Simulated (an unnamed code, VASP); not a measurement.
# Sn2Se3S in two plane-wave programs, part 2 of 2

Aim: how closely do two programs agree when they are given the same cell, functional and k mesh? The cell is generated by rule, not measured, and may not be a known phase. The cell is taken from a series of runs on this material, whose earlier steps may have relaxed, scaled, displaced or heated it; both programs get it as it stands.

VASP 6.6.1 and the unnamed code.

So far. Step 2 (VASP: single point, PBEsol, pair 1): The run ends at a pressure of 2.14 GPa, with forces up to 0.020 eV/Å. Step 3 (unnamed code: single point, PBEsol, pair 1): The run ends at a pressure of 2.05 GPa, with forces up to 0.018 eV/Å.

## Step 5: VASP: single point, PBEsol, pair 2

Level of this step: PBEsol; plane waves and PAW (Sn_d, Se, S); invented cell (VASP).

With cell and atoms fixed, the geometry can't cause a difference; cores, projectors, grids and the points listed under the comparison can.

Contents of INCAR:

```
SYSTEM = Sn2Se3S
PREC = Accurate
ENCUT = 500
EDIFF = 1E-06
NELM = 120
ISMEAR = -1
SIGMA = 0.02
LREAL = .FALSE.
ALGO = Normal
GGA = PS
NBANDS = 32
LORBIT = 11
LWAVE = .FALSE.
LCHARG = .FALSE.
ISIF = 2
LASPH = .TRUE.
GGA_COMPAT = .FALSE.
EFERMI = MIDGAP
KPAR = 2
```

Contents of POSCAR:

```
Sn2Se3S
1.0
    3.7300299615      0.0000000000      0.0000000000
   -1.8650149808      3.2303007035      0.0000000000
    0.0000000000      0.0000000000     12.4281198983
Sn Se S
2 3 1
Direct
    0.0000000000      0.0000000000      0.2376708463
    0.6666666667      0.3333333333      0.7726054625
    0.3333333333      0.6666666667      0.3669835274
    0.6666666667      0.3333333333      0.1089220232
    0.3333333333      0.6666666667      0.6440183924
    0.0000000000      0.0000000000      0.8891389907
```

Contents of KPOINTS:

```
Automatic mesh
0
Gamma
12 12 2
0 0 0
```

The projector-augmented-wave data sets are Sn_d, Se and S (PBE family, release 64).

On the command line:

```
> mpirun -np 2 vasp_std
```

Numbers of over 12 decimals in the logs are rounded to 6 here.

What it wrote:

```text
[banner, memory and clock lines left out]
running    2 mpi-ranks, on    1 nodes
[...]
[... a notice as in an earlier step ...]

 LDA part: xc-table for (Slater+PW92), standard interpolation
 POSCAR, INCAR and KPOINTS ok, starting setup
[...]
entering main loop
       N       E                     dE             d eps       ncg     rms          rms(c)
DAV:   1     0.509526426435E+03    0.50953E+03   -0.23801E+04  2496   0.189E+03
DAV:   2     0.492854665170E+02   -0.46024E+03   -0.44803E+03  2512   0.504E+02
DAV:   3    -0.233196457617E+02   -0.72605E+02   -0.71221E+02  2928   0.173E+02
[... 1 cycle as in an earlier step ...]
DAV:   5    -0.270493071258E+02   -0.10606E+00   -0.10601E+00  3344   0.741E+00    0.879E+00
DAV:   6    -0.264742690781E+02    0.57504E+00   -0.10661E+00  3504   0.101E+01    0.573E+00
DAV:   7    -0.264165664804E+02    0.57703E-01   -0.53587E-01  3240   0.450E+00    0.101E+00
DAV:   8    -0.264075740198E+02    0.89925E-02   -0.61819E-02  3440   0.224E+00    0.553E-01
[...]
DAV:  13    -0.264078252102E+02   -0.40662E-05   -0.72902E-06  2584   0.138E-02    0.473E-03
DAV:  14    -0.264078268774E+02   -0.16672E-05   -0.24040E-06  2480   0.811E-03    0.230E-03
DAV:  15    -0.264078270925E+02   -0.21511E-06   -0.48056E-07  1936   0.387E-03
   1 F= -.26407827E+02 E0= -.26407815E+02  d E =-.233246E-04
```

OUTCAR, selected parts (step 5):

```text
  Total        1.9085489      1.9085489      2.1817190     -0.0000000     -0.0000000     -0.0000000
  in kB       20.4198791     20.4198791     23.3425713     -0.0000000     -0.0000000     -0.0000000
  external PRESSURE =      21.3941098 kB  Pullay stress =       0.0000000 kB

 POSITION                                       TOTAL-FORCE (eV/Angst)
 -----------------------------------------------------------------------------------
      0.00000      0.00000      2.95380        -0.000000     -0.000000      0.019667
      1.86501      1.07677      9.60203        -0.000000      0.000000      0.004529
     -0.00000      2.15353      4.56092         0.000000      0.000000      0.016524
      1.86501      1.07677      1.35370        -0.000000      0.000000     -0.009820
     -0.00000      2.15353      8.00394         0.000000      0.000000     -0.016345
      0.00000      0.00000     11.05033        -0.000000      0.000000     -0.014554
 -----------------------------------------------------------------------------------
    total drift:                               -0.000000      0.000000      0.001086

  FREE ENERGIE OF THE ION-ELECTRON SYSTEM (eV)
  ---------------------------------------------------
  free  energy   TOTEN  =       -26.4078270925 eV

  energy  without entropy=      -26.4078037680  energy(sigma->0) =      -26.40781543

[... 2 parts as in an earlier step ...]

[... 1 further part left out ...]
[key lines of the parts left out:]
E-fermi :   4.5655
```

The run ends at a pressure of 2.14 GPa, with forces up to 0.020 eV/Å.

## Step 6: unnamed code: single point, PBEsol, pair 2

The same cell, functional, mesh and smearing now go to the unnamed code, which takes its cutoff from its data sets.

The cell is taken from a series of runs on this material, whose earlier steps may have relaxed, scaled, displaced or heated it; both programs get it as it stands.

Contents of input.yaml:

```yaml
crystal:
  lattice:
    - [3.7300299615, 0.0, 0.0]
    - [-1.8650149808, 3.2303007035, 0.0]
    - [0.0, 0.0, 12.4281198983]
  atoms:
    - { symbol: Sn, position: [0.0, 0.0, 0.2376708463] }
    - { symbol: Se, position: [0.3333333333, 0.6666666667, 0.3669835274] }
    - { symbol: Se, position: [0.6666666667, 0.3333333333, 0.1089220232] }
    - { symbol: Sn, position: [0.6666666667, 0.3333333333, 0.7726054625] }
    - { symbol: S, position: [0.0, 0.0, 0.8891389907] }
    - { symbol: Se, position: [0.3333333333, 0.6666666667, 0.6440183924] }
kpoints:
  mp_grid: { grid: [12, 12, 2] }
  band_path:
    path:
      - [[0.0, 0.0, 0.0], [0.5, 0.0, 0.0], [0.33333333, 0.33333333, 0.0], [0.0, 0.0, 0.0], [0.0, 0.0, 0.5], [0.5, 0.0, 0.5], [0.33333333, 0.33333333, 0.5], [0.0, 0.0, 0.5]]
      - [[0.5, 0.0, 0.5], [0.5, 0.0, 0.0]]
      - [[0.33333333, 0.33333333, 0.5], [0.33333333, 0.33333333, 0.0]]
    npoints: 10
hamiltonian:
  xc: pbesol
  pseudopotentials: { kind: paw, paw: { folder: soft_1 }, xc_functional: pbe }
scf:
  occupations: { method: fermi_dirac, width: 0.02 }
  n_extra_bands: 6
output:
  eigenvalues: true
  forces: true
  stress: true
  write_density: true
  write_potential: true
  elf: true
  volumetric_format: npy
```

On the command line:

```
> dft run input.yaml --threads 2 --pin off --max-ram 92160MiB --backend cuda --events-out ev --progress --plain --runs-dir out --devices 1 --max-vram 13GiB
```

What it wrote:

```text
[...]
GPUs: using 1 of 1 available (devices: 1).
[...]
GPU FFT provider: cuFFT
GPU libraries: cuBLAS 13.8.2, cuFFT 12.4.0, cuSOLVER 12.3.4
Crystal: 6 atoms, lattice volume = 149.748 Å³
Basis set: ecut = 420 eV, 2945 PW (Γ), exchange–correlation on 50×50×180 points (8 copies of the dense FFT grid, shifted against one another)
[...]
k-point 0: bands = [... 37 lower, 7.3375, 7.3375, 7.6428, 7.6428, 8.6963, 10.2554, 10.5551, 10.8916, ... 2 higher]
  k-point 1: bands = [... 37 lower, 7.3003, 7.3003, 7.6503, 7.6503, 9.4328, 9.8905, 10.5379, 10.9403, ... 2 higher]
  k-point 2: bands = [... 37 lower, 7.1558, 7.2848, 7.4519, 7.7044, 9.2213, 10.3693, 10.9944, 11.3616, ... 2 higher]
  k-point 37: bands = [... 37 lower, 6.2067, 6.2326, 6.5319, 6.7363, 9.3458, 9.3950, 12.6394, 12.7134, ... 2 higher]
[key lines of the parts left out:]
SCF converged after 11 iterations
Free energy (F): -29059.215663 eV
Fermi energy:    7.847098 eV
P = ⅓ Tr σ = 2.0502 GPa (20.502 kbar)
```

Wall time 8.1 s (1 × NVIDIA H100 80GB HBM3 (shared by up to 6 runs) with 2 threads of AMD EPYC 7R13 (Zen 3), shared host); peak memory 1 GiB.

## Step 7: Side by side

What differs besides the data sets and the points named for the pairs above, as far as they apply: the data sets hold 82 valence electrons in the unnamed code (on its PAW soft_1 files) and 52 in VASP. Total energies have different zeros and are not compared.

Compared:

| quantity | unnamed code | VASP | difference |
| --- | --- | --- | --- |
| pressure (GPa) | 2.05 | 2.14 | -0.09 |
| gap on the k mesh (eV) | 0.254 | 0.256 | -0.002 |

The largest component of a force difference here is 24 meV/Å. A gap on the mesh is an upper bound, since the band edges may lie between its points.

## Step 8: VASP: single point, PBEsol, spin-orbit coupling

A single point takes one fixed geometry, so differences don't come from the geometry; what else differs is listed under the comparison. This pair takes another composition, SnSeS, with 3 atoms.

Contents of INCAR:

```
SYSTEM = SnSeS
PREC = Accurate
ENCUT = 500
EDIFF = 1E-06
NELM = 200
ISMEAR = -1
SIGMA = 0.02
LREAL = .FALSE.
ALGO = Normal
GGA = PS
LNONCOLLINEAR = .TRUE.
MAGMOM = 0 0 0 0 0 0 0 0 0
NBANDS = 38
GGA_COMPAT = .FALSE.
LASPH = .TRUE.
LSORBIT = .TRUE.
LORBIT = 11
LWAVE = .FALSE.
LCHARG = .FALSE.
ISIF = 2
EFERMI = MIDGAP
KPAR = 2
```

Contents of POSCAR:

```
SnSeS
1.0
    3.7100148256      0.0000000000      0.0000000000
   -1.8550074128      3.2129670874      0.0000000000
    0.0000000000      0.0000000000      5.6649084228
Sn S Se
1 1 1
Direct
    0.0000000000      0.0000000000      0.5082262090
    0.3333333333      0.6666666667      0.7655549116
    0.6666666667      0.3333333333      0.2262188794
```

Contents of KPOINTS:

```
Automatic mesh
0
Gamma
12 12 4
0 0 0
```

Potentials, in the order of the species: Sn_d, S and Se (PBE family, release 64).

On the command line:

```
> mpirun -np 2 vasp_ncl
```

What it wrote:

```text
[banner, memory and clock lines left out]
running    2 mpi-ranks, on    1 nodes
[...]
[... a notice as in an earlier step ...]

 LDA part: xc-table for (Slater+PW92), standard interpolation
 POSCAR, INCAR and KPOINTS ok, starting setup
[...]
entering main loop
       N       E                     dE             d eps       ncg     rms          rms(c)
DAV:   1     0.259058628437E+03    0.25906E+03   -0.11514E+04 10030   0.164E+03
DAV:   2     0.272780395190E+02   -0.23178E+03   -0.21998E+03  9604   0.478E+02
DAV:   3    -0.117971091867E+02   -0.39075E+02   -0.37936E+02 11242   0.159E+02
DAV:   4    -0.139066492303E+02   -0.21095E+01   -0.20913E+01 11394   0.396E+01
[...]
DAV:  11    -0.136150302452E+02   -0.18643E-04   -0.21210E-04 11456   0.858E-02    0.292E-02
DAV:  12    -0.136150357723E+02   -0.55271E-05   -0.13289E-05 10724   0.301E-02    0.144E-02
DAV:  13    -0.136150364411E+02   -0.66877E-06   -0.28506E-06  9860   0.115E-02
   1 F= -.13615036E+02 E0= -.13615036E+02  d E =-.747732E-08  mag=     0.0000     0.0000     0.0000
```

From OUTCAR (step 8):

```text
  Total        1.0150318      1.0150318      1.1263114      0.0000000      0.0000000     -0.0000000
  in kB       24.0832683     24.0832683     26.7235565      0.0000000      0.0000000     -0.0000000
  external PRESSURE =      24.9633644 kB  Pullay stress =       0.0000000 kB

 POSITION                                       TOTAL-FORCE (eV/Angst)
 -----------------------------------------------------------------------------------
      0.00000      0.00000      2.87905         0.000000     -0.000000      0.027688
     -0.00000      2.14198      4.33680        -0.000000      0.000000      0.012450
      1.85501      1.07099      1.28151        -0.000000     -0.000000     -0.040138
 -----------------------------------------------------------------------------------
    total drift:                               -0.000000      0.000000      0.000141

  FREE ENERGIE OF THE ION-ELECTRON SYSTEM (eV)
  ---------------------------------------------------
  free  energy   TOTEN  =       -13.6150364411 eV

  energy  without entropy=      -13.6150364336  energy(sigma->0) =      -13.61503644

 magnetization (x)
# of ion       s       p       d       tot
------------------------------------------
    1        0.000   0.000   0.000   0.000
    2       -0.000   0.000   0.000   0.000
    3       -0.000   0.000   0.000  -0.000
--------------------------------------------------
tot          0.000   0.000   0.000   0.000

 magnetization (y)
# of ion       s       p       d       tot
------------------------------------------
    1        0.000   0.000   0.000   0.000
    2        0.000   0.000   0.000   0.000
    3        0.000   0.000   0.000   0.000
--------------------------------------------------
tot          0.000   0.000   0.000   0.000

 magnetization (z)
# of ion       s       p       d       tot
------------------------------------------
    1       -0.000   0.000   0.000  -0.000
    2        0.000  -0.000   0.000  -0.000
    3       -0.000   0.000   0.000   0.000
--------------------------------------------------
tot         -0.000   0.000   0.000  -0.000

[... 3 further parts left out ...]
[key lines of the parts left out:]
E-fermi :   5.8397
```

The run ends at a pressure of 2.50 GPa, with forces up to 0.040 eV/Å.

## Step 9: unnamed code: single point, PBEsol, spin-orbit coupling

The same cell, functional, mesh and smearing now go to the unnamed code, which takes its cutoff from its data sets.

The cell is taken from a series of runs on this material, whose earlier steps may have relaxed, scaled, displaced or heated it; both programs get it as it stands.

Contents of input.yaml:

```yaml
crystal:
  lattice:
    - [3.7100148256, 0.0, 0.0]
    - [-1.8550074128, 3.2129670874, 0.0]
    - [0.0, 0.0, 5.6649084228]
  atoms:
    - { symbol: Sn, position: [0.0, 0.0, 0.508226209] }
    - { symbol: S, position: [0.3333333333, 0.6666666667, 0.7655549116] }
    - { symbol: Se, position: [0.6666666667, 0.3333333333, 0.2262188794] }
kpoints:
  mp_grid: { grid: [12, 12, 4] }
  band_path:
    path:
      - [0.0, 0.0, 0.0]
      - [0.5, 0.0, 0.0]
      - [0.33333333, 0.33333333, 0.0]
      - [0.0, 0.0, 0.5]
      - [0.5, 0.0, 0.5]
      - [0.33333333, 0.33333333, 0.5]
      - [0.066666666, 0.066666666, 0.0]
      - [0.5, 0.0, 0.3]
    npoints: 1
hamiltonian:
  xc: pbesol
  pseudopotentials: { kind: paw_fr, paw: { folder: soft_1 }, xc_functional: pbe }
scf:
  occupations: { method: fermi_dirac, width: 0.02 }
  n_extra_bands: 10
magnetization:
  noncollinear: true
  spin_orbit: true
output:
  eigenvalues: true
  forces: true
  stress: true
  write_density: true
  write_potential: true
  elf: true
  volumetric_format: npy
```

On the command line:

```
> dft run input.yaml --threads 2 --pin off --max-ram 92160MiB --backend cuda --events-out ev --progress --plain --runs-dir out --devices 1 --max-vram 13GiB
```

What it wrote:

```text
[...]
GPUs: using 1 of 1 available (devices: 1).
[...]
non-collinear run that drives no moment, with spin-orbit: no starting moment large enough to seed its density (crystal.atoms[].spin), no starting occupations that ask for one, no magnetisation constraint and no magnetic field, so the semilocal B_xc is pinned to zero
[...]
k-point 1: bands = [... 32 lower, 8.0536, 8.0536, 8.3319, 8.3324, 10.5329, 10.5329, 11.5462, 11.5462, ... 6 higher]
  k-point 2: bands = [... 32 lower, 8.1484, 8.1484, 8.4161, 8.4161, 11.0844, 11.0844, 11.5951, 11.5951, ... 6 higher]
  k-point 68: bands = [... 32 lower, 7.9195, 8.0520, 8.1709, 8.1834, 11.0558, 11.1389, 12.7476, 12.7732, ... 6 higher]
[key lines of the parts left out:]
SCF converged after 8 iterations
Magnetization: |M| = 0.0000 μB,  M = (+0.0000, +0.0000, +0.0000) μB
Free energy (F): -12262.280886 eV
Fermi energy:    8.887828 eV
P = ⅓ Tr σ = 2.4011 GPa (24.011 kbar)
```

Run time: 9.2 s. Hardware: 1 × NVIDIA H100 80GB HBM3 (shared by up to 6 runs) with 2 threads of AMD EPYC 7R13 (Zen 3), shared host; peak memory 1.1 GiB.

## Step 10: Comparison

What differs besides the data sets and the points named for the pairs above, as far as they apply: spin-orbit coupling enters by fully relativistic files in the unnamed code and inside the spheres in VASP; the data sets hold 36 valence electrons in the unnamed code (on its PAW fully relativistic soft_1 files) and 26 in VASP. Total energies have different zeros and are not compared.

Both answers:

| quantity | unnamed code | VASP | difference |
| --- | --- | --- | --- |
| pressure (GPa) | 2.40 | 2.50 | -0.10 |
| gap on the k mesh (eV) | 0.562 | 0.566 | -0.003 |

The largest component of a force difference here is 24 meV/Å. A gap on the mesh is an upper bound, since the band edges may lie between its points.

## Step 11: What came out

- difference in gap on the k mesh (single point, PBEsol, pair 1): -0.0025 eV
- r.m.s. force difference (single point, PBEsol, pair 1): 10.0 meV/Å
- difference in gap on the k mesh (single point, PBEsol, pair 2): -0.0024 eV
- r.m.s. force difference (single point, PBEsol, pair 2): 10.0 meV/Å
- difference in gap on the k mesh (single point, PBEsol, spin-orbit coupling): -0.0033 eV
- r.m.s. force difference (single point, PBEsol, spin-orbit coupling): 11 meV/Å

In words: The r.m.s. force difference is 11 meV/Å (single point, PBEsol, spin-orbit coupling), within the 12 meV/Å picked in this series as the mark of a large difference. The data sets hold unlike numbers of valence electrons (82 in the unnamed code and 52 in VASP and 36 in the unnamed code and 26 in VASP), so part of the differences may come from the potentials. Pairs 1 and 2 hold one cell, so they aren't independent. How closely two codes agree says nothing of how well the functional describes the real material.

[Lines on the potential files, build, host, timing and source positions are cut from VASP's logs without a mark.]

[Logs are printed without paths, hosts, clocks, repeated set-up lines and the standing remarks that a program may print on its own settings, such as how far it seeks lower states.]

[Hosts, paths, dates, database ids (printed as entryN), source tags and the programs' standing remarks are cut or masked in the printed files.]

[VASP runs that did not converge can be left out without a line of their own.]
